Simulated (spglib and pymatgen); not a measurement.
## AgI: a form to analyse

```
CELL_PARAMETERS angstrom
      4.47139     0.00000     0.00000
      0.00000     4.47139     0.00000
      0.00000     0.00000     6.64540
ATOMIC_POSITIONS crystal
  Ag 0.00000 0.00000 0.00000
  Ag 0.50000 0.50000 0.00000
  I  0.00000 0.50000 0.72082
  I  0.50000 0.00000 0.27918
```

Task: Give the reciprocal lattice vectors (with 2π) and the volume of the Brillouin zone.

Result: rows in 1/Å:
```
1.4052  0.0000  0.0000
0.0000  1.4052  0.0000
0.0000  0.0000  0.9455
```

Zone volume 1.867 Å⁻³.

Task: Reduce the Γ-centred 8×8×5 Monkhorst–Pack mesh by symmetry and time reversal: how many points are left?

Result: 45 of 320.

The structure is the DFT-relaxed one (GGA, GGA+U or r2SCAN) of Materials Project entry mp-567809. Worked out with spglib and pymatgen to 0.01 Å.
